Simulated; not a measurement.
An input for the program (NaGeCl3 (cubic perovskite) (Pm-3m)):

```yaml
crystal:
  lattice:
    - [5.1316507273, 0.0, 0.0]
    - [0.0, 5.1316507273, 0.0]
    - [0.0, 0.0, 5.1316507273]
  atoms:
    - { symbol: Na, position: [0.0, 0.0, 0.0] }
    - { symbol: Ge, position: [0.5, 0.5, 0.5] }
    - { symbol: Cl, position: [0.5, 0.5, 0.0] }
    - { symbol: Cl, position: [0.5, 0.0, 0.5] }
    - { symbol: Cl, position: [0.0, 0.5, 0.5] }
kpoints:
  mp_grid: { grid: [4, 4, 4] }
  band_path:
    path: [[0.0, 0.0, 0.0], [0.0, 0.5, 0.0], [0.5, 0.5, 0.0], [0.5, 0.5, 0.5]]
    npoints: 1
hamiltonian:
  xc: hse06
scf:
  occupations: { method: fixed }
  n_extra_bands: 5
output:
  eigenvalues: true
  write_density: true
  write_potential: true
  elf: true
  volumetric_format: npy
```

```sh
dft run input.yaml --threads 4 --pin off --max-ram 17510MiB --backend cpu --events-out ev --progress --plain --runs-dir out
```

**Question.** How long will it take on 4 threads of Arm Neoverse V1, shared host, and how much memory?

It took 38 s; on shared hardware allow 19 s to 77 s. Peak host memory was 2.4 GiB. The sizes that set the cost: 2601 plane waves a state, 10 irreducible k points and 13 SCF cycles.

Exact exchange couples every pair of k points and filled bands, so it costs far more than a semilocal run.

[Paths, hosts, dates, memory and timing lines, banners, echoed tables and standing remarks are left out of the program output.]

[Logs are printed without paths, hosts, clocks, repeated set-up lines and the standing remarks that a program may print on its own settings, such as how far it seeks lower states.]

[Runs of the session that timed out or met a known fault of the program may be left out.]

[Cells called generated may have been cut or substituted from an entry of the Crystallography Open Database or the Materials Project.]

[Hosts, paths, dates, database ids (printed as entryN), source tags and the programs' standing remarks are cut or masked in the printed files.]
